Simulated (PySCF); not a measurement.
Gas-phase reaction: 2 Al + 3 H2O ⇌ Al(OH)3 + AlH3

Computed with PySCF and rigid-rotor harmonic-oscillator thermochemistry at 1 bar. † marks an energy on the PBE0/def2-TZVP geometry and frequencies; other levels use their own. 6-31G* has spherical d functions here. Open shells (unrestricted): Al (multiplicity 2); the rest are closed-shell singlets. Spin-orbit splitting is ignored; it lowers the true energy and changes the entropy of Al. B3LYP is the form with VWN-RPA correlation. Al(OH)3, AlH3: computed as isolated molecules; such fragments, hydroxides, amides, oligomers or adducts are transient or little studied in the gas.

r2SCAN/def2-TZVP† gives ΔH°(298 K) = -838 kJ.

Problem. What do B3LYP/def2-TZVP†, HF/6-31G*, PBE0/def2-QZVP† give?

Solution. B3LYP/def2-TZVP†: -790 kJ; HF/6-31G*: -723 kJ; PBE0/def2-QZVP†: -765 kJ. For scale, ΔH°(298 K) is -838 kJ at this level, -823 kJ at ωB97M-V/def2-TZVP†, and runs from -1436 to -723 kJ over the 20 levels computed.
